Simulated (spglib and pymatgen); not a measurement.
The cell below is in an arbitrary setting: basis, origin, orientation and order of atoms are not standard.

```cif
data_Ce2Cs2Cu2S6
_chemical_formula_sum 'Ce2 Cs2 Cu2 S6'
_space_group_name_H-M_alt 'P 1'
_space_group_IT_number 1
_cell_length_a 13.12745
_cell_length_b 7.91630
_cell_length_c 7.91630
_cell_angle_alpha 150.210
_cell_angle_beta 121.557
_cell_angle_gamma 52.913
loop_
_space_group_symop_operation_xyz
  'x, y, z'
loop_
_atom_site_label
_atom_site_type_symbol
_atom_site_fract_x
_atom_site_fract_y
_atom_site_fract_z
_atom_site_occupancy
Ce1 Ce 0.77353 0.69900 0.60869 1
Ce2 Ce 0.27353 0.19900 0.60869 1
Cs1 Cs 0.02353 0.70876 0.34893 1
Cs2 Cs 0.52353 0.68924 0.86845 1
Cu1 Cu 0.52353 0.41451 0.14318 1
Cu2 Cu 0.02353 0.98349 0.07420 1
S1 S 0.52353 0.00033 0.55736 1
S2 S 0.71162 0.14802 0.22158 1
S3 S 0.33544 0.52420 0.22158 1
S4 S 0.21162 0.87380 0.99580 1
S5 S 0.83544 0.24998 0.99580 1
S6 S 0.02353 0.39767 0.66002 1
```

**Question.** What is the symmetry of this crystal? Give space group, standard cell and sites.

**Answer.** Orthorhombic, point group mmm, Pearson symbol oS24; the primitive cell holds 12 atoms. Sites, in one of the equivalent choices of origin:

Space group Cmcm (No. 63); a = 4.0697 Å, b = 15.3006 Å, c = 10.4720 Å, α = 90.00°, β = 90.00°, γ = 90.00°

```tsv
atom	site	symmetry	x	y	z
Cs	4c	m2m	0.0000	0.2598	0.2500
Ce	4a	2/m..	0.0000	0.0000	0.0000
Cu	4c	m2m	0.0000	0.5345	0.2500
S	4c	m2m	0.0000	0.0513	0.7500
S	8f	m..	0.0000	0.6129	0.0619
```

Structure: Materials Project mp-510569, relaxed with DFT. Analysis: spglib and pymatgen, 0.01 Å.
